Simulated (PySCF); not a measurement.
**Computed properties of Si(F)2(Br)(Me) (CH₃BrF₂Si), SMILES C[Si](F)(F)Br**

Si(F)2(Br)(Me) (CH₃BrF₂Si), SMILES C[Si](F)(F)Br. Geometry optimised at r2SCAN-D4/def2-SVP. One conformer was computed; it need not be the lowest. All values are computed for the isolated molecule unless a solvent is named; none is compared with measurement here.

**Structure.** The optimised structure has Cs symmetry. All 18 harmonic modes at r2SCAN-D4/def2-SVP (PySCF) are real, so it is a minimum. With heavy atoms numbered as in [CH3:1][Si:2]([F:3])([F:4])[Br:5], the shortest bond between them is Si2–F4 at 1.612 Å and the longest Si2–Br5 at 2.203 Å.

**Vibrations.** The strongest infrared lines (harmonic, unscaled, degenerate partners summed) lie at 906 cm⁻¹ (174 km/mol, F 45 %, Si 44 %), 969 cm⁻¹ (162 km/mol, Si 50 %, F 45 %), 796 cm⁻¹ (141 km/mol, H 59 %, C 23 %, Si 16 %). The softest mode is at 138 cm⁻¹ and the zero-point energy is 27.7 kcal/mol.

**Electronic structure.** CAM-B3LYP/def2-TZVP (PySCF) places the frontier levels at -10.33 and 1.37 eV, a gap of 11.70 eV, and gives a dipole moment of 2.39 D and a mean polarisability of 52.1 bohr³. PBE/def2-TZVP (PySCF) at the same geometry gives -7.65 and -0.53 eV, so its gap is 4.58 eV narrower. An orbital gap is neither the optical nor the fundamental gap.

**Excitations.** TDA-M06-2X/def2-SVPD (PySCF) has S1 at 7.69 eV (161 nm, f = 0.064, bright); the most intense of the 10 singlets computed lies at 9.16 eV (f = 0.13). T1 (TDA) is at 7.25 eV, 0.44 eV under S1. TDA-PBE/def2-SVPD (PySCF) puts S1 at 6.98 eV. No vertical singlet excitation falls in the visible range (under 3.1 eV).

**NMR.** GIAO shifts at B3LYP/pcSseg-1 (PySCF) (non-relativistic, atoms alike by connectivity averaged): ¹³C at 3.6 ppm against TMS; ¹H at 0.9 ppm against TMS; ²⁹Si at 1.2 ppm against TMS; ¹⁹F at -126.8 ppm against CFCl3. Without spin–orbit terms, shifts of atoms bonded to Cl or Br come out too high.

**Solvation.** SMD-PBE0/6-31G* (PySCF) gives -1.2 kcal/mol in water, -4.2 kcal/mol in 1-octanol, -4.8 kcal/mol in acetone (1 M in both phases, gas-phase geometry); of these solvents acetone holds the molecule best.
